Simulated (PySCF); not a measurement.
Gas-phase reaction: 2 H₂SiNH → 2 N + SiH₂ + SiH₄

Computed with PySCF (xtb for GFN2) and rigid-rotor harmonic-oscillator thermochemistry at 1 bar. † marks an energy on the PBE0/def2-TZVP geometry and frequencies; other levels use their own. MP2 and CCSD(T) freeze the core. Open shells (unrestricted): N (multiplicity 4); the rest are closed-shell singlets. GFN2 has no spin-polarisation term. H₂SiNH: computed as isolated molecules; such fragments, hydroxides, amides, oligomers or adducts are transient or little studied in the gas. MP2 isn't extrapolated to the basis-set limit; its ΔH°(298 K) is 814.9 kJ in def2-SVP and 926.3 kJ in def2-TZVPP. CCSD(T) isn't extrapolated to the basis-set limit; its ΔH°(298 K) is 744.2 kJ in def2-SVP and 842.4 kJ in def2-TZVPP. The harmonic model lacks anharmonicity and excited electronic states, which grow with temperature; levels with a mode under 35 cm⁻¹ are left out.

```csv
level,"ΔE electronic, kJ","ΔH°(298 K), kJ","ΔS°(298 K), J/K","ΔG°(600 K), kJ"
CCSD(T)/def2-TZVPP†,875,842,227,705
GFN2-xTB,1820,1788,223,1652
HF/def2-TZVP†,353,321,227,183
M06-2X/def2-TZVP†,929,897,227,759
MP2/def2-SVP†,847,815,227,677
MP2/def2-TZVPP†,959,926,227,788
PBE/def2-TZVP†,1034,1002,227,864
PBE0/def2-QZVP†,953,921,227,783
LDA/def2-TZVP†,1200,1167,227,1030
```
ΔH° is lowest at HF/def2-TZVP† and highest at GFN2-xTB. No reference value is set beside these.
